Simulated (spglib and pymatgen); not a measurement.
Space group Fm-3m (No. 225); a = 12.374 Å, b = 12.374 Å, c = 12.374 Å, α = 90.00°, β = 90.00°, γ = 90.00°

```tsv
atom	site	symmetry	x	y	z
Sc	24e	4m.m	0.0000	0.0000	0.2900
Al	32f	.3m	0.1205	0.1205	0.1205
Al	32f	.3m	0.3363	0.3363	0.3363
Ru	4a	m-3m	0.0000	0.0000	0.0000
Ru	24d	m.mm	0.0000	0.2500	0.2500
```

Decompose the zone-centre vibrations into irreducible representations and say which are IR or Raman active.

Point group m-3m, 29 atoms in the primitive cell, 87 modes. Γ = 3A1g + 3Eg + 3T1g + 5T2g + 3A2u + 3Eu + 10T1u + 5T2u. Acoustic: T1u. IR active: 9T1u. Raman active: 3A1g + 3Eg + 5T2g. Silent: 3T1g + 3A2u + 3Eu + 5T2u. (Labels as in phonopy's character tables, standard setting.)

State what symmetry allows for the dielectric, piezoelectric and elastic tensors.


```
Quantity                                                                                Value
------------------------  -------------------------------------------------------------------
Point group                                                                              m-3m
Centre of inversion                                                                       yes
Chiral (Sohncke) group                                                                     no
Spontaneous polarisation                                                            forbidden
Dielectric tensor                                       1 independent; non-zero ε11, ε22, ε33
Piezoelectric tensor                                                                 all zero
Elastic tensor            3 independent; non-zero C11, C12, C13, C22, C23, C33, C44, C55, C66
```

(Cartesian frame: a along x, b in the xy plane; Voigt indices.)

Coordinates from mp-1192947 of the Materials Project (computed, not measured). (spglib and pymatgen; tolerance 0.01 Å.)
